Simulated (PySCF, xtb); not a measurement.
Al(Me)3(NH3) (C3H12AlN), SMILES [CH3][Al]([CH3])([CH3])<-[NH3] (connectivity only; charge and spin as stated), neutral, multiplicity 1.

GFN2-xTB in xtb at its own geometry gives an orbital gap of 6.40 eV and a dipole moment of 4.98 D.

Coordinates come from a B3LYP-D3(BJ)/def2-SVP optimisation. The isomer is the one that the SMILES or the coordinates give; other isomers of the formula were not compared. Other conformers were not sampled.

What does CAM-B3LYP/def2-TZVP (PySCF) give? (The exact figures need the calculation; the answer reports its results.)

gap 8.77 eV (levels -8.17 and 0.60 eV), dipole 4.96 D.
